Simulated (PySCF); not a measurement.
Gas-phase reaction: 3 NH3 + c-Si3H6 → 3 H3SiNH2

Computed with PySCF and rigid-rotor harmonic-oscillator thermochemistry at 1 bar. † marks an energy on the PBE0/def2-TZVP geometry and frequencies; other levels use their own. 6-31G* has spherical d functions here. All species are closed-shell singlets. B3LYP is the form with VWN-RPA correlation. c-Si3H6, H3SiNH2: computed as isolated molecules; such fragments, hydroxides, amides, oligomers or adducts are transient or little studied in the gas. The harmonic model lacks anharmonicity and excited electronic states, which grow with temperature; levels with a mode under 35 cm⁻¹ are left out. Internal rotation in H3SiNH2 is treated as a harmonic vibration of one conformer, which makes the entropy rough.

ΔH° and ΔS° at 298 K: B3LYP/6-31G* -270 kJ, -94 J/K; HF/6-31G* -323 kJ, -84 J/K; M06-2X/def2-TZVP† -300 kJ, -92 J/K; PBE0/def2-SVP† -237 kJ, -92 J/K.

Task: With the heat capacities included, give log10 K (1 bar) at 500, 1400, 1600, 1800, 2500 K from B3LYP/6-31G*, HF/6-31G*, M06-2X/def2-TZVP†, PBE0/def2-SVP†.

Result: 
```tsv
T (K)	B3LYP/6-31G*	HF/6-31G*	M06-2X/def2-TZVP†	PBE0/def2-SVP†
500	23.3	29.2	26.5	19.9
1400	5.4	7.9	6.6	4.3
1600	4.3	6.5	5.3	3.3
1800	3.4	5.4	4.3	2.5
2500	1.4	3.0	2.2	0.9
```
